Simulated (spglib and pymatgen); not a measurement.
LuH2 in Fm-3m

Space group Fm-3m (No. 225); a = b = c = 4.989 Å, α = β = γ = 90.00°

| atom | site | symmetry | x | y | z |
|---|---|---|---|---|---|
| Lu | 4a | m-3m | 0.0000 | 0.0000 | 0.0000 |
| H | 8c | -43m | 0.2500 | 0.2500 | 0.2500 |

**Question.** What layers does a cut along (111) meet, and what is the surface unit cell?

**Answer.** Surface mesh 3.528 Å × 3.528 Å, angle 120.0°, area 10.78 Å². The stacking repeats (up to a lateral shift) every 2.881 Å. Layers (atoms within 0.1 Å grouped), per mesh:

| layer | height (Å) | atoms | gap to next (Å) |
|---|---|---|---|
| 1 | 0.00 | H | 0.72 |
| 2 | 0.72 | Lu | 0.72 |
| 3 | 1.44 | H | 1.44 |

The structure is the DFT-relaxed one (GGA, GGA+U or r2SCAN) of Materials Project entry mp-24288. (spglib and pymatgen; tolerance 0.01 Å.)
